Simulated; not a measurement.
Consider the energy of the reaction as written. Reaction: 4 S (Fddd) + 4 Sn (white tin) → cell A. A negative value means that the right-hand side lies lower.

Cell A: a slab of SnS (Pnma) cut along (100), 8 atoms, rectangular cell of 4.00 × 4.27 Å (17.1 Å²), symmetry P2₁/m within 0.02 Å, 8.5 Å thick under 16 Å of vacuum, in-plane vectors held at the crystal's; planes from bottom to top: SnS × 4, in two layers with no bond between them; all atoms within 0.5 Å of the crystal's sites, in a cell too small to show a reconstruction; spin state with PBE: run without spin, k-point mesh 7×7×1.
```yaml
crystal:
  lattice:
    - [3.99903, 0.00000, 0.00000]
    - [0.00000, 4.26511, 0.00000]
    - [0.00000, 0.00000, 24.24395]
  atoms:
    - { symbol: Sn, position: [0.84383, 0.99183, 0.44526] }
    - { symbol: Sn, position: [0.34394, 0.49785, 0.32514] }
    - { symbol: S, position: [0.34385, 0.57443, 0.43185] }
    - { symbol: S, position: [0.84392, 0.07568, 0.33831] }
    - { symbol: Sn, position: [0.84339, 0.68946, 0.67486] }
    - { symbol: Sn, position: [0.34348, 0.19546, 0.55473] }
    - { symbol: S, position: [0.34337, 0.11162, 0.66169] }
    - { symbol: S, position: [0.84343, 0.61286, 0.56815] }
```

Reference: S (Fddd), 32 atoms in the cell, k-point mesh 4×4×4 on the run's own vectors. Conventional cell: a = 10.321 Å, b = 12.692 Å, c = 24.375 Å, α = β = γ = 90.00°.

Reference: Sn (white tin, I4₁/amd), 2 atoms in the cell, k-point mesh 22×22×22 on the run's own vectors. Conventional cell: a = b = 5.8626 Å, c = 3.1683 Å, α = β = γ = 90.00°.

All numbers come from an electronic-structure code, plane waves with PAW, the program's default PAW set, cutoff 420 eV. The structures are at rest with PBE+D3(BJ), within the held lattices; other levels are single points on them. HSE06 runs on coarser k-point meshes, mended by the PBE difference between the two meshes. Some cells are metallic or hold partly filled levels, where a hybrid on a coarse mesh is less sure. Neutral cells; Fermi-Dirac smearing of at most 0.10 eV in the solids, energies taken to zero width. The lattices are those relaxed with PBE+D3(BJ), so at other levels the solids can be strained, which adds to the spread. Larger cells are relaxed from a start prepared with the learned potential CHGNet, on a coarser mesh till forces fall under 0.03 eV/Å, which some starts already meet. A dispersion term (D3(BJ), or D4 for r2SCAN) was computed beside these levels and is taken off wherever the name lacks it. The PAW files were made for PBE and serve at the other functionals too. Space groups of crystals are read within 0.01 Å. Nuclei at rest; no vibrational terms. No structure search was made; lower ones may exist. The runs are scalar-relativistic, without spin-orbit coupling. No correction for cell size.

Task: Give the value at the level PBE+D3(BJ).

Result: -3.54 eV, for 4 S (Fddd) + 4 Sn (white tin) → cell A.

Task: How does the value move with the functional?

Result: 
| Functional | value (eV) | less PBE+D3(BJ) |
|---|---|---|
| PBE | -3.76 | -0.22 |
| HSE06 | -3.85 | -0.31 |

The levels shown span 0.31 eV, from HSE06 (-3.85) to PBE+D3(BJ) (-3.54).
